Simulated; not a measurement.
A geometry relaxed with B3LYP-D3(BJ)/def2-TZVP, charge 0, multiplicity 1:

```xyz
5

F     -0.6254     1.1892    -0.3702
F     -0.6147    -0.2761     1.2200
C     -0.1543    -0.0006     0.0005
I      2.0127     0.0081    -0.0061
F     -0.6183    -0.9206    -0.8441
```

Task: Write the SMILES of this molecule.

Result: `FC(F)(F)I`
